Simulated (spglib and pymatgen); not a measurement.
## RbNd(WO4)2 in C2/c

Space group C2/c (No. 15); a = 11.042 Å, b = 10.910 Å, c = 7.593 Å, α = 90.00°, β = 130.08°, γ = 90.00°

| atom | site | symmetry | x | y | z |
|---|---|---|---|---|---|
| Rb | 4e | 2 | 0.0000 | 0.2017 | 0.7500 |
| Nd | 4e | 2 | 0.0000 | 0.2247 | 0.2500 |
| W | 8f | 1 | 0.1922 | 0.4951 | 0.2193 |
| O | 8f | 1 | 0.0205 | 0.3925 | 0.4721 |
| O | 8f | 1 | 0.1348 | 0.0828 | 0.1916 |
| O | 8f | 1 | 0.2767 | 0.3444 | 0.3654 |
| O | 8f | 1 | 0.3141 | 0.0625 | 0.0606 |

Expand the sites to the full conventional cell.

48 atoms, in fractional coordinates:

```tsv
atom	x	y	z
Rb	0.0000	0.2017	0.7500
Rb	0.0000	0.7983	0.2500
Rb	0.5000	0.2983	0.2500
Rb	0.5000	0.7017	0.7500
Nd	0.0000	0.2247	0.2500
Nd	0.0000	0.7753	0.7500
Nd	0.5000	0.2753	0.7500
Nd	0.5000	0.7247	0.2500
W	0.1922	0.4951	0.2193
W	0.1922	0.5049	0.7193
W	0.3078	0.0049	0.7807
W	0.3078	0.9951	0.2807
W	0.6922	0.0049	0.7193
W	0.6922	0.9951	0.2193
W	0.8078	0.4951	0.2807
W	0.8078	0.5049	0.7807
O	0.0205	0.3925	0.4721
O	0.0205	0.6075	0.9721
O	0.4795	0.1075	0.5279
O	0.4795	0.8925	0.0279
O	0.5205	0.1075	0.9721
O	0.5205	0.8925	0.4721
O	0.9795	0.3925	0.0279
O	0.9795	0.6075	0.5279
O	0.1348	0.0828	0.1916
O	0.1348	0.9172	0.6916
O	0.3652	0.4172	0.8084
O	0.3652	0.5828	0.3084
O	0.6348	0.4172	0.6916
O	0.6348	0.5828	0.1916
O	0.8652	0.0828	0.3084
O	0.8652	0.9172	0.8084
O	0.2233	0.1556	0.6346
O	0.2233	0.8444	0.1346
O	0.2767	0.3444	0.3654
O	0.2767	0.6556	0.8654
O	0.7233	0.3444	0.1346
O	0.7233	0.6556	0.6346
O	0.7767	0.1556	0.8654
O	0.7767	0.8444	0.3654
O	0.1859	0.4375	0.9394
O	0.1859	0.5625	0.4394
O	0.3141	0.0625	0.0606
O	0.3141	0.9375	0.5606
O	0.6859	0.0625	0.4394
O	0.6859	0.9375	0.9394
O	0.8141	0.4375	0.5606
O	0.8141	0.5625	0.0606
```

Coordinates from mp-558850 of the Materials Project (computed, not measured). (spglib and pymatgen; tolerance 0.01 Å.)
